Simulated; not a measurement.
**A failed many-body run on Bi2S3 (Bismuthinite)**

Aim: the lowest exciton of Bi2S3 (Bismuthinite). The first input has a fault.

Calculated with an electronic-structure code; Bethe-Salpeter equation with static RPA screening on PBE, plane waves, PAW.

The database entry behind the starting cell differs from later determinations by our own check (about 0.4 % long), so it need not match the best structure at ambient conditions.

## (1) The structure

Symmetry: Pnma, No. 62, orthorhombic system. The conventional cell has a = 11.345 Å, b = 3.994 Å, c = 11.193 Å, α = 90.00°, β = 90.00°, γ = 90.00°. Bi has 6 S at 2.67 to 3.07 Å nearest. Bi has 7 S at 2.60 to 3.34 Å nearest. S has 3 Bi at 2.70 to 2.76 Å nearest. Nearest to S lie 5 Bi at 2.60 to 3.07 Å. Nearest to S lie 5 Bi at 2.67 to 3.34 Å. Farther neighbours and most contacts between anions are not listed.

The cell and positions come from the Crystallography Open Database and are kept as given unless a step says otherwise. Spin-orbit coupling is left out unless a step names it. The default PAW set here is soft_2. Its files were made with PBE.

## (2) First try

File input.yaml:

```yaml
crystal:
  lattice:
    - [11.345, 0.0, 0.0]
    - [0.0, 3.994, 0.0]
    - [0.0, 0.0, 11.193]
  atoms:
    - { symbol: Bi, position: [0.4835, 0.25, 0.3257] }
    - { symbol: Bi, position: [0.0165, 0.75, 0.8257] }
    - { symbol: Bi, position: [0.9835, 0.25, 0.1743] }
    - { symbol: Bi, position: [0.5165, 0.75, 0.6743] }
    - { symbol: Bi, position: [0.3407, 0.75, 0.0339] }
    - { symbol: Bi, position: [0.1593, 0.25, 0.5339] }
    - { symbol: Bi, position: [0.8407, 0.75, 0.4661] }
    - { symbol: Bi, position: [0.6593, 0.25, 0.9661] }
    - { symbol: S, position: [0.2835, 0.25, 0.1943] }
    - { symbol: S, position: [0.2165, 0.75, 0.6943] }
    - { symbol: S, position: [0.7835, 0.25, 0.3057] }
    - { symbol: S, position: [0.7165, 0.75, 0.8057] }
    - { symbol: S, position: [0.5495, 0.75, 0.1286] }
    - { symbol: S, position: [0.9505, 0.25, 0.6286] }
    - { symbol: S, position: [0.0495, 0.75, 0.3714] }
    - { symbol: S, position: [0.4505, 0.25, 0.8714] }
    - { symbol: S, position: [0.3767, 0.75, 0.4414] }
    - { symbol: S, position: [0.1233, 0.25, 0.9414] }
    - { symbol: S, position: [0.8767, 0.75, 0.0586] }
    - { symbol: S, position: [0.6233, 0.25, 0.5586] }
kpoints:
  mp_grid: { grid: [2, 4, 2] }
hamiltonian:
  xc: pbe
scf:
  occupations: { method: fixed }
gw:
  n_empty_bands: 535
  ecut_chi: 60
  qp_bands: [v2, c2]
  qp_kpoints: band_edges
  screening: { model: contour_deformation }
  q_mesh: [1, 1, 1]
  bse: { transition_bands: [v2, c2] }
```

Started as:

```sh
$ dft run input.yaml --threads 32 --pin off --max-ram 129024MiB --backend cuda --events-out ev --progress --plain --runs-dir out --devices 1 --max-vram 157GiB  # rebuilt from the run's record
```

Numbers of over 12 decimals in the logs are rounded to 6 here.

What it wrote:

```text
Error: inconsistent input (gw.bse, gw.q_mesh): the BSE direct kernel pairs every (k, k′) transition, so its q = k − k′ transfer set is the full k-mesh — a coarser gw.q_mesh cannot host it; drop q_mesh (the screening then runs on the k-mesh) or drop the bse: block
```

Wall time 0.03 s (32 threads of Arm Neoverse V2, shared host); peak memory 0.018 GiB.

**Diagnosis.**

The run ended with an error.

The program's message: “Error: inconsistent input (gw.bse, gw.q_mesh): the BSE direct kernel pairs every (k, k′) transition, so its q = k − k′ transfer set is the full k-mesh — a coarser gw.q_mesh cannot host it; drop q_mesh …”

The fault: q mesh beside excitons. The electron-hole kernel needs every transfer of the k mesh.

## (3) A better input

Optical absorption needs the electron-hole interaction, solved here in a basis of vertical transitions on the mesh. The screening is rebuilt for this mesh, statically, with 824 empty bands and 150 eV, which need not match the G0W0 run that gave the shift.

input.yaml, as its differences from that of step 2:

```diff
@@ -27,3 +27,3 @@
 kpoints:
-  mp_grid: { grid: [2, 4, 2] }
+  mp_grid: { grid: [2, 6, 2] }
 hamiltonian:
@@ -33,8 +33,14 @@
 gw:
-  n_empty_bands: 535
-  ecut_chi: 60
-  qp_bands: [v2, c2]
-  qp_kpoints: band_edges
-  screening: { model: contour_deformation }
-  q_mesh: [1, 1, 1]
-  bse: { transition_bands: [v2, c2] }
+  n_empty_bands: 824
+  ecut_chi: 150
+  qp_bands: [v1, c1]
+  qp_kpoints: []
+  bse:
+    transition_bands: [v36, c10]
+    qp_source: scissors
+    spin: both
+    broadening: 0.15
+    e_max: 8
+    de: 0.05
+    n_excitons: 12
+    scissors: 0.326
```

What it wrote:

```text
GPUs: using 1 of 1 available (devices: 1).
[...]
device memory: the entry about to start is reckoned to put 16.3 GiB on a device that reports 182.5 GiB free (of which the cap on the GPU budget leaves the run 157.0 GiB)
GPU FFT provider: cuFFT
GPU libraries: cuBLAS 13.8.1, cuFFT 12.4.0, cuSOLVER 12.3.2
GPU matrix products: emulated (plane waves: as basis.precision tells), large ones in fixed point in workspaces of 1.00 GiB
Crystal: 20 atoms, lattice volume = 507.176 Å³
Basis set: ecut = 420 eV, 9929 PW (Γ)
Bands: 116, of which v1, the nominal top of the filled ones, is band 96 counted from 1 (95 counted from 0)
Symmetry: 8 space group operations
[...]
k-points: 16 of 24
[...]
GPU buffer pool allocated for 162000 grid points (all kernels)
GPU transforms: local potential and band sums: pruned to the plane-wave sphere, on 75×27×75
[...]
no quasiparticle row is asked (gw.qp_kpoints: []): no self-energy is formed
--- BSE, the full Hamiltonian: transition bands 61..106 (1-based), QP source scissors Δ = 0.3260 eV, η = 0.1500 eV ---
  direct gap over the transition bands E_g = 1.8334 eV
  independent-particle ε₂ (isotropic): the first peak in photon energy that reaches 0.5 of the largest value on the photon grid stands at 3.0500 eV
  singlet: D = 8784 transitions (at most N_k N_v N_c = 24·36·12), matrices of 154.46 MB by symmetry, their asymmetry as assembled 3.26e-18
    solver: dense (8784 poles)
    ε₂ (isotropic): the first peak in photon energy that reaches 0.5 of the largest value on the photon grid stands at 2.8500 eV
    lowest excitons Ω (binding E_g − Ω): Ω1 = 1.7146 eV (0.1188 eV) Ω2 = 1.7581 eV (0.0753 eV) Ω3 = 1.8247 eV (0.0087 eV)
  triplet (exchange-off; dark — its exciton energies are the physical product): D = 8784 transitions (at most N_k N_v N_c = 24·36·12), matrices of 154.46 MB by symmetry, their asymmetry as assembled 3.27e-18
    solver: dense (8784 poles)
[...]
[key lines of the parts left out:]
SCF converged after 8 iterations
Free energy (F): -110004.219115 eV
Fermi energy:    7.562651 eV
```

Run time: 55 s. Hardware: 1 × NVIDIA GB200 with 32 threads; peak memory 14 GiB.

Numbers from this step:

- RPA ε∞ on this mesh (eigenvalues): 10.09, 13.56, 13.59
- lowest singlet exciton: 1.715 eV
- binding of the lowest state below the direct gap: 0.1188 eV
- first strong exciton (over a fiftieth of the strongest listed): 1.715 eV
- direct gap of the transition levels: 1.833 eV
- transitions in the window: 8784
- lowest triplet exciton: 1.705 eV
- triplet binding: 0.1284 eV

The binding is 0.81 times the screened Coulomb term of one mesh cell (0.15 eV), so it is not shown settled.

The lowest singlet stands at 1.715 eV, 0.119 eV under the least direct gap on its mesh.

## (4) Results

```json
{"first try": "refused after 0.03 s", "better run": "lowest singlet 1.71 eV (2×6×2 mesh, bands v36 to c10, scissors 0.326 eV, screening to 150 eV, broadening 0.15 eV)"}
```

In words: Without the fault the step runs. The lowest singlet lies at 1.715 eV, 0.119 eV below the direct gap of 1.833 eV and is bright. Where an edge is built on 6p states of lead, bismuth or thallium, scalar-relativistic gaps usually stand too wide, by a few tenths to over one eV. The many-body steps are scalar-relativistic: spin-orbit coupling is not in them.

[Paths, hosts, dates, memory and timing lines, banners, echoed tables and standing remarks are left out of the program output.]

[Logs are printed without paths, hosts, clocks, repeated set-up lines and the standing remarks that a program may print on its own settings, such as how far it seeks lower states.]

[Runs of the session that timed out or met a known fault of the program may be left out.]

[Cells called generated may have been cut or substituted from an entry of the Crystallography Open Database or the Materials Project.]

[Hosts, paths, dates, database ids (printed as entryN), source tags and the programs' standing remarks are cut or masked in the printed files.]
